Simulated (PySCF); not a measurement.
Gas-phase reaction: 2 SiH₂ + 2 H → Si₂H₆

Method: PySCF energies plus ideal-gas RRHO corrections (1 bar). † marks an energy on the PBE0/def2-TZVP geometry and frequencies; other levels use their own. CCSD(T) freezes the core. 6-31G* has spherical d functions here. Open shells (unrestricted): H (multiplicity 2); the rest are closed-shell singlets. B3LYP is the form with VWN-RPA correlation. CCSD(T) isn't extrapolated to the basis-set limit.

M06-2X/def2-TZVP† gives ΔH°(298 K) = -884 kJ.

Problem. What do PBE0/def2-SVP†, CCSD(T)/def2-TZVPP†, B3LYP/6-31G* give?

Solution. PBE0/def2-SVP†: -903 kJ; CCSD(T)/def2-TZVPP†: -886 kJ; B3LYP/6-31G*: -883 kJ. For scale, ΔH°(298 K) is -884 kJ at this level, -885 kJ at ωB97M-V/def2-TZVP†, and runs from -985 to -756 kJ over the 19 levels computed.
